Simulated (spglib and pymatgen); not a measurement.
Simulated powder pattern, Cu Kα1, λ = 1.54056 Å (kinematic, ideal powder, no thermal factors, no anomalous dispersion; the 14 strongest lines at most, above 1 %, up to 2θ = 90°):

```csv
2θ (°),I/Imax (%)
24.44,100
24.74,94
31.84,89
32.29,59
33.45,90
34.74,73
36.90,39
39.35,35
40.75,32
42.58,53
46.90,32
47.76,54
47.80,31
48.31,39
```

Problem. To which candidate does the pattern belong?
A) Y2Mn3Si5, P4/mnc (No. 128), a = b = 10.6332 Å, c = 5.4787 Å, α = β = γ = 90.00°
B) Y4MnS7, Cm (No. 8), a = 12.5570 Å, b = 3.8052 Å, c = 11.4614 Å, α = γ = 90.00°, β = 105.16°
C) Y4MgS7, Cm (No. 8), a = 12.6171 Å, b = 3.8108 Å, c = 11.4993 Å, α = γ = 90.00°, β = 104.89°
D) Ce4(YS2)11, C2/m (No. 12), a = 39.2600 Å, b = 3.9589 Å, c = 11.4077 Å, α = γ = 90.00°, β = 91.61°

Solution. B, Y4MnS7, Cm (No. 8), a = 12.5570 Å, b = 3.8052 Å, c = 11.4614 Å, α = γ = 90.00°, β = 105.16°

Other candidates: Ce4(YS2)11, DFT-relaxed, Materials Project mp-1199263; Y2Mn3Si5, DFT-relaxed, Materials Project mp-1198388; Y4MgS7, DFT-relaxed, Materials Project mp-1216098.

Coordinates from mp-1216113 of the Materials Project (computed, not measured). Worked out with spglib and pymatgen to 0.01 Å.
